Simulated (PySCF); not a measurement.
Gas-phase reaction: B₂O₂ + 3 H₂ → 2 BH + 2 H₂O

Method: PySCF energies plus ideal-gas RRHO corrections (1 bar). Table values come from the NASA 1993 polynomials. † marks an energy on the PBE0/def2-TZVP geometry and frequencies; other levels use their own. MP2 and CCSD(T) freeze the core. 6-31G* has spherical d functions here. All species are closed-shell singlets. B3LYP is the form with VWN-RPA correlation. MP2 isn't extrapolated to the basis-set limit. CCSD(T) isn't extrapolated to the basis-set limit. The table's entry may be an old estimate for B₂O₂, BH (not checked at source). Warning, large T1 diagnostic: B₂O₂ (CCSD(T)/def2-TZVPP†).

```tsv
level	ΔH°(298 K), kJ
table	857.7
B3LYP/6-31G*	[?]
B3LYP/def2-TZVP†	915.1
CCSD(T)/def2-TZVPP†	838.1
MP2/def2-SVP†	[?]
r2SCAN/def2-TZVP†	[?]
ωB97M-V/def2-TZVP†	886.5
```

Problem. Some entries are withheld; supply them.

Solution. 
- B3LYP/6-31G*, ΔH°(298 K), kJ: 999.8
- MP2/def2-SVP†, ΔH°(298 K), kJ: 1003.2
- r2SCAN/def2-TZVP†, ΔH°(298 K), kJ: 956.7
